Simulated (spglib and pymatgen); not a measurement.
La₂Si(IO₂)₂ in P-1

```cif
data_I8La8O16Si4
_chemical_formula_sum 'La8 Si4 I8 O16'
_space_group_name_H-M_alt 'P-1'
_space_group_IT_number 2
_space_group_name_Hall '-P 1'
_cell_length_a 8.58255
_cell_length_b 8.59713
_cell_length_c 12.28480
_cell_angle_alpha 107.625
_cell_angle_beta 99.336
_cell_angle_gamma 90.090
loop_
_atom_site_label
_atom_site_type_symbol
_atom_site_symmetry_multiplicity
_atom_site_Wyckoff_symbol
_atom_site_fract_x
_atom_site_fract_y
_atom_site_fract_z
_atom_site_occupancy
La1 La 2 i 0.22270 0.21600 0.18670 1
La2 La 2 i 0.36340 0.71570 0.18680 1
La3 La 2 i 0.15940 0.43310 0.87510 1
La4 La 2 i 0.71730 0.06570 0.12310 1
Si1 Si 2 i 0.06090 0.80030 0.02540 1
Si2 Si 2 i 0.45140 0.30130 0.02590 1
I1 I 2 i 0.00230 0.05620 0.33490 1
I2 I 2 i 0.34510 0.43760 0.66200 1
I3 I 2 i 0.51370 0.09040 0.35000 1
I4 I 2 i 0.14970 0.58900 0.35060 1
O1 O 2 i 0.21330 0.92610 0.09360 1
O2 O 2 i 0.61640 0.75400 0.11560 1
O3 O 2 i 0.93710 0.25560 0.11610 1
O4 O 2 i 0.33160 0.42650 0.09490 1
O5 O 2 i 0.11800 0.14240 0.96340 1
O6 O 2 i 0.08920 0.63890 0.07040 1
O7 O 2 i 0.44320 0.13900 0.06990 1
O8 O 2 i 0.63570 0.35890 0.03780 1
```

**Question.** Decompose the zone-centre vibrations into irreducible representations and say which are IR or Raman active.

**Answer.** Point group -1, 36 atoms in the primitive cell, 108 modes. Γ = 54Ag + 54Au. Acoustic: 3Au. IR active: 51Au. Raman active: 54Ag. Silent: none. (Labels as in phonopy's character tables, standard setting.)

Structure: Materials Project mp-559088, relaxed with DFT. Analysis: spglib and pymatgen, 0.01 Å.
